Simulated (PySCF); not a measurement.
Gas-phase reaction: 2 AlCl3.H2O + 3 AlCl ⇌ Al2O2 + 3 AlCl3 + 2 H2

Method: PySCF energies plus ideal-gas RRHO corrections (1 bar). † marks an energy on the PBE0/def2-TZVP geometry and frequencies; other levels use their own. MP2 and CCSD(T) freeze the core. 6-31G* has spherical d functions here. All species are closed-shell singlets. B3LYP is the form with VWN-RPA correlation. Adducts (AlCl3.H2O) have no counterpoise correction, and HF, PBE, BLYP, B3LYP and PBE0 lack dispersion. AlCl3.H2O: computed as isolated molecules; such fragments, hydroxides, amides, oligomers or adducts are transient or little studied in the gas. MP2 isn't extrapolated to the basis-set limit. CCSD(T) isn't extrapolated to the basis-set limit. Strong static correlation: Al2O2. Warning, large T1 diagnostic: Al2O2 (CCSD(T)/def2-SVP†).

```csv
level,"ΔH°(298 K), kJ"
B3LYP/6-31G*,[?]
CCSD(T)/def2-SVP†,-47
HF/6-31G*,[?]
MP2/def2-SVP†,[?]
MP2/def2-TZVPP†,-146
PBE0/def2-QZVP†,[?]
PBE0/def2-TZVP,-70
ωB97M-V/def2-TZVP†,-28
```

Question: Some entries are withheld; supply them.

Answer: 
- B3LYP/6-31G*, ΔH°(298 K), kJ: -67
- HF/6-31G*, ΔH°(298 K), kJ: 90
- MP2/def2-SVP†, ΔH°(298 K), kJ: -91
- PBE0/def2-QZVP†, ΔH°(298 K), kJ: -64
